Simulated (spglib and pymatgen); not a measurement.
Space group P6/mmm (No. 191); a = b = 5.657 Å, c = 8.517 Å, α = β = 90.00°, γ = 120.00°

```json
[
 {"atom": "La", "site": "2e", "symmetry": "6mm", "x": "0.0000", "y": "0.0000", "z": "0.2864"},
 {"atom": "B", "site": "2c", "symmetry": "-6m2", "x": "0.3333", "y": "0.6667", "z": "0.0000"},
 {"atom": "B", "site": "4h", "symmetry": "3m.", "x": "0.3333", "y": "0.6667", "z": "0.3340"},
 {"atom": "Rh", "site": "6i", "symmetry": "2mm", "x": "0.5000", "y": "0.5000", "z": "0.1631"},
 {"atom": "Rh", "site": "3g", "symmetry": "mmm", "x": "0.5000", "y": "0.5000", "z": "0.5000"}
]
```

The cell is strained by +3 % along [100]; perpendicular directions and fractional coordinates are kept.

Question: Give the symmetry of the changed crystal and its independent sites.

Answer: Orthorhombic, point group mmm (order 8, from 24), Pearson symbol oS34. Geometry alone; nothing is said of energy. Sites in one of the equivalent settings:

Space group Cmmm (No. 65); a = 5.827 Å, b = 9.799 Å, c = 8.517 Å, α = β = γ = 90.00°

| atom | site | symmetry | x | y | z |
|---|---|---|---|---|---|
| La | 4k | mm2 | 0.0000 | 0.0000 | 0.2864 |
| B | 4i | m2m | 0.0000 | 0.3333 | 0.0000 |
| B | 8n | m.. | 0.0000 | 0.3333 | 0.3340 |
| Rh | 8m | ..2 | 0.2500 | 0.2500 | 0.1631 |
| Rh | 4l | mm2 | 0.0000 | 0.5000 | 0.1631 |
| Rh | 4f | ..2/m | 0.2500 | 0.2500 | 0.5000 |
| Rh | 2c | mmm | 0.0000 | 0.5000 | 0.5000 |

The structure is the DFT-relaxed one (GGA, GGA+U or r2SCAN) of Materials Project entry mp-1223329. (spglib and pymatgen; tolerance 0.01 Å.)
